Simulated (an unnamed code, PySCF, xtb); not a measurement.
Reaction (SMILES): FC1=CCOC1 + 7 [H][H] (H2) → 4 C (CH4) + F (HF) + O (H2O)
Each molecule is optimised on its own at B3LYP-D3(BJ)/def2-TZVP (unnamed code), one conformer each, not searched for the lowest.

Wanted: energy of full hydrogenation (enthalpy at 298 K, with B3LYP-D3(BJ) rigid-rotor harmonic-oscillator terms from PySCF), in kcal/mol. Valence correlation only, unless marked. No spin-orbit coupling. Non-relativistic. Basis-set limits of correlation are two-point, X^-3; Hartree-Fock from the larger set. [CCSD(T)-MP2]/basis is that difference in the basis named.

```json
[
 {"level": "GFN1-xTB", "program": "xtb", "energy of full hydrogenation (kcal/mol)": "-160.4"},
 {"level": "HF/STO-3G", "program": "unnamed code", "energy of full hydrogenation (kcal/mol)": "-123.1"},
 {"level": "HF/cc-pVQZ", "program": "unnamed code", "energy of full hydrogenation (kcal/mol)": "-147.1"},
 {"level": "PBE-D3(BJ)/def2-TZVPD", "program": "unnamed code + dftd3", "energy of full hydrogenation (kcal/mol)": "-127.7"},
 {"level": "BLYP-D3(BJ)/def2-TZVPD", "program": "unnamed code + dftd3", "energy of full hydrogenation (kcal/mol)": "-122.9"},
 {"level": "revPBE/def2-TZVPD", "program": "unnamed code", "energy of full hydrogenation (kcal/mol)": "-128.0"},
 {"level": "M06-2X/def2-TZVPD", "program": "PySCF", "energy of full hydrogenation (kcal/mol)": "-126.4"}
]
```

Problem. Predict the RI-MP2/CBS(cc-pVTZ,cc-pVQZ)+[CCSD(T)-MP2]/cc-pVTZ result (unnamed code).

Solution. -135.4 kcal/mol, so M06-2X/def2-TZVPD differs from it by 9.0 kcal/mol.
